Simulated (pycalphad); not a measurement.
Source of the numbers: pycalphad with the COST 507 light-alloy database (1999); pressure 1 atm. These are 1990s assessments: newer ones move some temperatures and phases. The system is extrapolated from its subsystems; higher-order compounds may be missing. Phase fractions are per mole of atoms.

Give the equilibrium state of Mg-7.142Zn-27.36Cr (wt.%) at 890 K.


```
T = 890.00 K, P = 101325 Pa, N = 1 mol of atoms
G = -39417 J/mol, H = 22535 J/mol, S = 69.61 J/(mol K)  (SER reference)
chemical potentials (J/mol): Mg -39296, Zn -84285, Cr -30722
phase             fraction      x(Mg)      x(Zn)      x(Cr)
LIQUID              0.7954     0.9590     0.0410   2.84e-06
BCC_A2              0.1580    5.6e-05   4.13e-07     0.9999
HCP_A3              0.0466     0.9967     0.0033   3.65e-05
```

Give the equilibrium state of Mg-7.142Zn-27.36Cr (wt.%) at 930 K.

LIQUID, fraction 0.842, with 9.8 Zn, <0.01 Cr wt.%; BCC_A2, fraction 0.158, with <0.01 Zn, >99.99 Cr wt.%.

BCC_A2 is bcc; HCP_A3 is hcp.
